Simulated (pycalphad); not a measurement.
All values are pycalphad results on the COST 507 light-alloy database (1999) (1 atm), not direct measurements. The database dates from 1999; later assessments differ in places, in temperatures and in the compounds included. Phase fractions are per mole of atoms.

Question: Give the equilibrium state of Mg-7.56Zn-2.78Cu (at.%) at 177 °C.

Answer: hcp, fraction 0.851, with 0.50 Zn, <0.01 Cu at.%; LAVES_C36, fraction 0.094, with 49.8 Zn, 16.9 Cu at.%; LAVES_C15, fraction 0.055, with 44.9 Zn, 21.8 Cu at.%.

Question: Give the equilibrium state of Mg-7.56Zn-2.78Cu (at.%) at 502 °C.

Answer: 
```
T = 775.00 K, P = 101325 Pa, N = 1 mol of atoms
G = -35857 J/mol, H = 15611 J/mol, S = 66.41 J/(mol K)  (SER reference)
chemical potentials (J/mol): Mg -32348, Zn -64687, Cu -70602
phase             fraction      x(Mg)      x(Zn)      x(Cu)
LIQUID              0.5828     0.8299     0.1225     0.0476
HCP_A3              0.4172     0.9898     0.0101   0.000114
```

Database names, with the compositions (at.%) that they take in these runs: LAVES_C15: Zn 42-45 Mg 33 Cu 22-24; LAVES_C36: Zn 49 Mg 33 Cu 17. HCP_A3 is hcp.
